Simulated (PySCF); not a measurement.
Gas-phase reaction: 2 c-Si3H6 + 3 C4H8 (isobutene) → 6 (CH3)2Si

Energies from PySCF, thermal terms from the rigid-rotor harmonic-oscillator model, ideal gas at 1 bar. † marks an energy on the PBE0/def2-TZVP geometry and frequencies; other levels use their own. MP2 freezes the core. 6-31G* has spherical d functions here. All species are closed-shell singlets. B3LYP is the form with VWN-RPA correlation. No R ln 2 is added for the mirror-image form of (CH3)2Si. c-Si3H6, (CH3)2Si: computed as isolated molecules; such fragments, hydroxides, amides, oligomers or adducts are transient or little studied in the gas. MP2 isn't extrapolated to the basis-set limit; its ΔH°(298 K) is 488.3 kJ in def2-SVP and 421.8 kJ in def2-TZVPP. The harmonic model lacks anharmonicity and excited electronic states, which grow with temperature; levels with a mode under 35 cm⁻¹ are left out. Internal rotation in C4H8 (isobutene), (CH3)2Si is treated as a harmonic vibration of one conformer, which makes the entropy rough.

```tsv
level	ΔE electronic, kJ	ΔH°(298 K), kJ	ΔS°(298 K), J/K	ΔG°(2500 K), kJ
B3LYP/6-31G*	389	417	321	-357
HF/def2-TZVP†	378	402	298	-323
MP2/def2-SVP†	464	488	298	-237
PBE0/def2-TZVP	435	459	298	-267
r2SCAN/def2-TZVP†	468	492	298	-234
```
ΔH° is lowest at HF/def2-TZVP† and highest at r2SCAN/def2-TZVP†. No reference value is set beside these.
